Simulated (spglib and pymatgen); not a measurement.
```cif
data_Dy2Ni4P4
_chemical_formula_sum 'Dy2 Ni4 P4'
_space_group_name_H-M_alt 'I4/mmm'
_space_group_IT_number 139
_space_group_name_Hall '-I 4 2'
_cell_length_a 3.85349
_cell_length_b 3.85349
_cell_length_c 9.31163
_cell_angle_alpha 90.000
_cell_angle_beta 90.000
_cell_angle_gamma 90.000
loop_
_atom_site_label
_atom_site_type_symbol
_atom_site_symmetry_multiplicity
_atom_site_Wyckoff_symbol
_atom_site_fract_x
_atom_site_fract_y
_atom_site_fract_z
_atom_site_occupancy
Dy1 Dy 2 a 0.00000 0.00000 0.00000 1
Ni1 Ni 4 d 0.00000 0.50000 0.25000 1
P1 P 4 e 0.00000 0.00000 0.37648 1
```

Task: What layers does a cut along (101) meet, and what is the surface unit cell?

Result: Surface mesh 3.853 Å × 5.395 Å, angle 110.9°, area 19.42 Å². The stacking repeats (up to a lateral shift) every 3.561 Å. Layers (atoms within 0.1 Å grouped), per mesh:

```json
[
 {"layer": "1", "height (Å)": "0.00", "atoms": "Dy", "gap to next (Å)": "0.89"},
 {"layer": "2", "height (Å)": "0.89", "atoms": "Ni", "gap to next (Å)": "0.45"},
 {"layer": "3", "height (Å)": "1.34", "atoms": "P", "gap to next (Å)": "0.88"},
 {"layer": "4", "height (Å)": "2.22", "atoms": "P", "gap to next (Å)": "0.45"},
 {"layer": "5", "height (Å)": "2.67", "atoms": "Ni", "gap to next (Å)": "0.89"}
]
```

Structure: Materials Project mp-5227, relaxed with DFT. Worked out with spglib and pymatgen to 0.01 Å.
